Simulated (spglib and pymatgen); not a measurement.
## Tb$_{3}$Ge$_{3}$Ir$_{2}$ in Cmcm

Space group Cmcm (No. 63); a = 4.312 Å, b = 10.484 Å, c = 14.305 Å, α = β = γ = 90.00°

```tsv
atom	site	symmetry	x	y	z
Tb	8f	m..	0.0000	0.0853	0.6097
Tb	4c	m2m	0.0000	0.6418	0.2500
Ge	8f	m..	0.0000	0.6255	0.0357
Ge	4c	m2m	0.0000	0.3414	0.2500
Ir	8f	m..	0.0000	0.1998	0.1020
```

**Question.** Do the factor-group analysis of the Γ-point phonons.

**Answer.** Point group mmm, 16 atoms in the primitive cell, 48 modes. Γ = 8Ag + 5B1g + 3B2g + 8B3g + 3Au + 8B1u + 8B2u + 5B3u. Acoustic: B1u + B2u + B3u. IR active: 7B1u + 7B2u + 4B3u. Raman active: 8Ag + 5B1g + 3B2g + 8B3g. Silent: 3Au. (Labels as in phonopy's character tables, standard setting.)

The structure is the DFT-relaxed one (GGA, GGA+U or r2SCAN) of Materials Project entry mp-1188472. (spglib and pymatgen; tolerance 0.01 Å.)
